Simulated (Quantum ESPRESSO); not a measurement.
Quantum ESPRESSO 7.5, DFT, PBE, plane waves, SSSP 1.1.2 efficiency PBE: zinc-blende GaAs, atoms displaced (Ga4As4), 8 atoms. Basis and mesh were picked for this test and aren't claimed converged.

```yaml
cell: 5.65, 5.65, 5.65 Å; 90, 90, 90°
distance_to_the_nearest_atom: 2.37 to 2.48 Å
task: scf
k mesh: 3×3×3
ecutwfc: 45 Ry
ecutrho: 360 Ry
occupations: smearing
smearing: gaussian
degauss: 0.005 Ry
conv_thr: 8e-09 Ry
tprnfor: true
tstress: false
k-point pools (-nk): 8
diagonalization: david (default)
mixing_ndim: 8 (default)
k-points computed: 14
bands: 43
electrons: 72
G-vectors of the density: 140329
FFT grid: 72×72×72
```

Machine A. Hardware: Intel Xeon 6 (Granite Rapids), 96 cores on 1 socket, 2 hardware threads a core, 3 L3 cache groups, 3 NUMA nodes.

Machine B. It runs on a single node (AMD EPYC (Zen 5), 96 cores on 1 socket, no SMT, 12 L3 cache groups).

Wall times, medians of two to five repeats, each run alone on the node (launch to exit). Processes are pinned to neighbouring cores unless said otherwise. Build: conda-forge: Open MPI 5.0, OpenMP, OpenBLAS 0.3.34 (pthreads), FFTW, ScaLAPACK, ELPA. Other compilers and libraries give other times. Scratch files lie in a memory file system.

All on 24 ranks. On machine A:

```csv
run,wall time on A
"mixing_mode = plain (default), mixing_beta = 0.7 (default)",6.4 s
"mixing_mode = TF, mixing_beta = 0.1",14 s
"mixing_mode = plain, mixing_beta = 0.1",15 s
"mixing_mode = TF, mixing_beta = 1",7.2 s
"mixing_mode = TF, mixing_beta = 0.4",8.9 s
"mixing_mode = plain, mixing_beta = 1",7.5 s
"mixing_mode = TF, mixing_beta = 0.7",8.6 s
"mixing_mode = local-TF, mixing_beta = 0.1",22 s
```

Q: How long do the same runs take on the second machine?

A: 
| run | A | B | B over A |
|---|---|---|---|
| mixing_mode = plain (default), mixing_beta = 0.7 (default) | 6.4 s | 5.3 s | 0.82 |
| mixing_mode = TF, mixing_beta = 0.1 | 14 s | 12 s | 0.81 |
| mixing_mode = plain, mixing_beta = 0.1 | 15 s | 12 s | 0.81 |
| mixing_mode = TF, mixing_beta = 1 | 7.2 s | 5.9 s | 0.82 |
| mixing_mode = TF, mixing_beta = 0.4 | 8.9 s | 7.2 s | 0.81 |
| mixing_mode = plain, mixing_beta = 1 | 7.5 s | 6.1 s | 0.81 |
| mixing_mode = TF, mixing_beta = 0.7 | 8.6 s | 7.1 s | 0.82 |
| mixing_mode = local-TF, mixing_beta = 0.1 | 22 s | 18 s | 0.80 |

B takes 0.80 to 0.82 times the time of A. The shortest run is mixing_mode = plain (default), mixing_beta = 0.7 (default) on both.
